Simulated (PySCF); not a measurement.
The same gas-phase reaction for Al, Ga, In:
- 3 AlI + Br2 → AlI3 + 2 AlBr
- 3 GaI + Br2 → GaI3 + 2 GaBr
- 3 InI + Br2 → InI3 + 2 InBr

Method: PySCF energies plus ideal-gas RRHO corrections (1 bar). † marks an energy on the PBE0/def2-TZVP geometry and frequencies. All species are closed-shell singlets. I, In: scalar-relativistic def2 core potential, no spin-orbit coupling. Br, Ga: all electrons, no relativistic terms.

ΔH°(298 K) in kJ, by level:

```tsv
level	Al	Ga	In
ωB97M-V/def2-TZVP†	-450.9	___	-285.4
HF/def2-TZVP†	-458.9	___	-292.9
r2SCAN/def2-TZVP†	-475.8	___	-287.4
ωB97X-V/def2-TZVP†	-471.6	___	-295.0
PBE/def2-TZVP†	-423.4	-306.1	-245.3
```

Task: Fill in the missing entries.

Result: 
- ωB97M-V/def2-TZVP†, Ga: -336.4
- HF/def2-TZVP†, Ga: -344.9
- r2SCAN/def2-TZVP†, Ga: -353.4
- ωB97X-V/def2-TZVP†, Ga: -354.2
